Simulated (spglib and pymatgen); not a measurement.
Simulated powder pattern, Fe Kα, λ = 1.93735 Å (kinematic, ideal powder, no thermal factors, no anomalous dispersion; the 14 strongest lines at most, above 1 %, up to 2θ = 90°):

```
2θ (°)  I/Imax (%)
------  ----------
23.01          5.9
31.38           17
46.01           46
47.03           15
48.11          100
60.36           42
64.60          7.3
65.48          1.1
67.90           13
69.62          4.1
79.10           20
79.85           13
88.23           21
```

**Question.** To which candidate does the pattern belong?
(A) Y(SiRh)2, I4/mmm (No. 139), a = b = 4.0413 Å, c = 9.9583 Å, α = β = γ = 90.00°
(B) Y(SiIr)2, I4/mmm (No. 139), a = b = 4.0681 Å, c = 9.9257 Å, α = β = γ = 90.00°
(C) Y(CoSi)2, I4/mmm (No. 139), a = b = 3.8539 Å, c = 9.7114 Å, α = β = γ = 90.00°
(D) Y(CoGe)2, I4/mmm (No. 139), a = b = 3.9308 Å, c = 10.0510 Å, α = β = γ = 90.00°

**Answer.** C, Y(CoSi)2, I4/mmm (No. 139), a = b = 3.8539 Å, c = 9.7114 Å, α = β = γ = 90.00°

Other candidates: Y(CoGe)2, DFT-relaxed, Materials Project mp-4908; Y(SiIr)2, DFT-relaxed, Materials Project mp-4653; Y(SiRh)2, DFT-relaxed, Materials Project mp-3441.

The structure is the DFT-relaxed one (GGA, GGA+U or r2SCAN) of Materials Project entry mp-5129. By spglib and pymatgen, symprec 0.01 Å.
